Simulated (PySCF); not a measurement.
Gas-phase reaction: SiCl3OH → SiOCl2 + HCl

Energies from PySCF, thermal terms from the rigid-rotor harmonic-oscillator model, ideal gas at 1 bar. † marks an energy on the PBE0/def2-TZVP geometry and frequencies; other levels use their own. MP2 freezes the core. All species are closed-shell singlets. SiCl3OH, SiOCl2: computed as isolated molecules; such fragments, hydroxides, amides, oligomers or adducts are transient or little studied in the gas. MP2 isn't extrapolated to the basis-set limit; its ΔH°(298 K) is 277.8 kJ in def2-SVP and 279.0 kJ in def2-TZVPP. The harmonic model lacks anharmonicity and excited electronic states, which grow with temperature; levels with a mode under 35 cm⁻¹ are left out. Internal rotation in SiCl3OH is treated as a harmonic vibration of one conformer, which makes the entropy rough.

```tsv
level	ΔE electronic, kJ	ΔH°(298 K), kJ	ΔS°(298 K), J/K	ΔG°(2500 K), kJ
HF/def2-TZVP†	310	298	136	-14
M06-2X/def2-TZVP†	310	298	136	-15
MP2/def2-SVP†	290	278	136	-35
MP2/def2-TZVPP†	291	279	136	-34
PBE/def2-SVP	280	269	136	-43
ωB97M-V/def2-TZVP†	300	288	136	-25
ωB97X-V/def2-TZVP†	303	291	136	-22
```
ΔH° is lowest at PBE/def2-SVP and highest at HF/def2-TZVP†. No reference value is set beside these.
